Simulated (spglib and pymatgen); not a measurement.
# LuAlPt structure problem

```
LuAlPt
1.0
    6.73263     0.00000     0.00000
    0.00000     4.33757     0.00000
    0.00000     0.00000     7.66907
Lu Al Pt
4 4 4
Direct
  0.02860   0.25000   0.31933
  0.97140   0.75000   0.68067
  0.47140   0.75000   0.81933
  0.52860   0.25000   0.18067
  0.14360   0.25000   0.93754
  0.85640   0.75000   0.06246
  0.35640   0.75000   0.43754
  0.64360   0.25000   0.56246
  0.26745   0.25000   0.61878
  0.73255   0.75000   0.38122
  0.23255   0.75000   0.11878
  0.76745   0.25000   0.88122
```

**Question.** Give the reciprocal lattice vectors (with 2π) and the volume of the Brillouin zone.

**Answer.** rows in 1/Å:
```
0.9332  0.0000  0.0000
0.0000  1.4485  0.0000
0.0000  0.0000  0.8193
```

Zone volume 1.108 Å⁻³.

**Question.** How many irreducible k-points remain of a Γ-centred 5×8×5 mesh, with time reversal?

**Answer.** 45 of 200.

The structure is the DFT-relaxed one (GGA, GGA+U or r2SCAN) of Materials Project entry mp-1102691. By spglib and pymatgen, symprec 0.01 Å.
